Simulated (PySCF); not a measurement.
Gas-phase reaction: WOF4 + O2 = WO2F2 + F2O

Energies from PySCF, thermal terms from the rigid-rotor harmonic-oscillator model, ideal gas at 1 bar. † marks an energy on the PBE0/def2-TZVP geometry and frequencies; other levels use their own. MP2 freezes the core. Open shells (unrestricted): O2 (multiplicity 3); the rest are closed-shell singlets. B3LYP is the form with VWN-RPA correlation. W: scalar-relativistic def2 core potential, no spin-orbit coupling. WO2F2: computed as isolated molecules; such fragments, hydroxides, amides, oligomers or adducts are transient or little studied in the gas. MP2 isn't extrapolated to the basis-set limit.

```json
[
 {"level": "B3LYP/def2-TZVP†", "ΔH°(298 K), kJ": "449"},
 {"level": "M06-2X/def2-TZVP†", "ΔH°(298 K), kJ": "461"},
 {"level": "MP2/def2-TZVPP†", "ΔH°(298 K), kJ": "436"},
 {"level": "PBE/def2-SVP", "ΔH°(298 K), kJ": "___"},
 {"level": "PBE0/def2-TZVP", "ΔH°(298 K), kJ": "457"},
 {"level": "r2SCAN/def2-TZVP†", "ΔH°(298 K), kJ": "___"},
 {"level": "LDA/def2-TZVP†", "ΔH°(298 K), kJ": "___"}
]
```

Problem. Fill in the missing entries.

Solution. 
- PBE/def2-SVP, ΔH°(298 K), kJ: 448
- r2SCAN/def2-TZVP†, ΔH°(298 K), kJ: 466
- LDA/def2-TZVP†, ΔH°(298 K), kJ: 423
